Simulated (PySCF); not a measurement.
Gas-phase reaction: Ge2H6 + 2 C4H6 (butadiene) = 2 CH3GeH3 + 2 C3H3 (propargyl)

Energies from PySCF, thermal terms from the rigid-rotor harmonic-oscillator model, ideal gas at 1 bar. † marks an energy on the PBE0/def2-TZVP geometry and frequencies; other levels use their own. MP2 and CCSD(T) freeze the core. 6-31G* has spherical d functions here. Open shells (unrestricted): C3H3 (propargyl) (multiplicity 2); the rest are closed-shell singlets. Ge: all electrons, no relativistic terms. MP2 isn't extrapolated to the basis-set limit; its ΔH°(298 K) is 468.3 kJ in def2-SVP and 461.8 kJ in def2-TZVPP. CCSD(T) isn't extrapolated to the basis-set limit; its ΔH°(298 K) is 416.4 kJ in def2-SVP and 398.6 kJ in def2-TZVPP. The harmonic model lacks anharmonicity and excited electronic states, which grow with temperature; levels with a mode under 35 cm⁻¹ are left out. Internal rotation in Ge2H6, C4H6 (butadiene), CH3GeH3 is treated as a harmonic vibration of one conformer, which makes the entropy rough. Warning, large T1 diagnostic: C3H3 (propargyl) (CCSD(T)/def2-SVP†, CCSD(T)/def2-TZVPP†). Warning, spin contamination: C3H3 (propargyl) (CCSD(T)/def2-SVP†, CCSD(T)/def2-TZVPP†, HF/6-31G*, HF/def2-TZVP†, MP2/def2-SVP†).

ΔH° and ΔS° at 298 K: BLYP/def2-TZVP† 362 kJ, 193 J/K; CCSD(T)/def2-SVP† 416 kJ, 193 J/K; CCSD(T)/def2-TZVPP† 399 kJ, 193 J/K; HF/6-31G* 274 kJ, 197 J/K; HF/def2-TZVP† 269 kJ, 193 J/K; MP2/def2-SVP† 468 kJ, 193 J/K.

Q: With the heat capacities included, give log10 K (1 bar) at 500, 800, 1000, 1400, 1800 K from BLYP/def2-TZVP†, CCSD(T)/def2-SVP†, CCSD(T)/def2-TZVPP†, HF/6-31G*, HF/def2-TZVP†, MP2/def2-SVP†.

A: 
| T (K) | BLYP/def2-TZVP† | CCSD(T)/def2-SVP† | CCSD(T)/def2-TZVPP† | HF/6-31G* | HF/def2-TZVP† | MP2/def2-SVP† |
|---|---|---|---|---|---|---|
| 500 | -27.6 | -33.3 | -31.4 | -18.1 | -17.9 | -38.7 |
| 800 | -13.2 | -16.7 | -15.6 | -7.1 | -7.1 | -20.1 |
| 1000 | -8.4 | -11.2 | -10.3 | -3.4 | -3.5 | -13.9 |
| 1400 | -2.9 | -4.9 | -4.3 | 0.9 | 0.6 | -6.9 |
| 1800 | 0.1 | -1.5 | -1.0 | 3.2 | 2.8 | -3.0 |
